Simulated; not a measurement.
The gradient vanishes at this geometry of C3Ti3 (point group Cs).

```xyz
6

Ti     1.5962     0.0000     1.1713
C      0.6185     0.0000    -0.4517
Ti    -0.5072     1.2546     0.8117
C     -0.6002     0.6627    -1.1715
Ti    -0.5072    -1.2546     0.8117
C     -0.6002    -0.6627    -1.1715
```
Charge 0, spin multiplicity 1.

Question: Is this stationary point a minimum or a saddle point for PBE0-D3(BJ)/def2-TZVP, restricted? Give the evidence from the Hessian.

Answer: First-order saddle, 392i cm⁻¹. Harmonic wavenumbers (cm⁻¹): 392i, 214, 249, 323, 325, 378 (the lowest ones). The lowest imaginary mode moves mainly C4, C6. Stepping along it and relaxing lowers the energy by 14.9 kcal/mol: the atoms rearrange to a network that is three-dimensional, 12 bonds (1 C with 3 neighbours, 1 C with 4 neighbours, 1 C with 5 neighbours, 1 Ti with 3 neighbours, 1 Ti with 4 neighbours, 1 Ti with 5 neighbours), and the point group is then C1 (minimum). The finite-difference Hessian keeps the D3 coordination weights fixed. Another start of this set ends 30.2 kcal/mol lower than the final point (three-dimensional, 12 bonds (2 C with 3 neighbours, 1 C with 5 neighbours, 2 Ti with 4 neighbours, 1 Ti with 5 neighbours); Cs). The multiplicity was held at 1; other spin states were not compared, and one may lie lower.
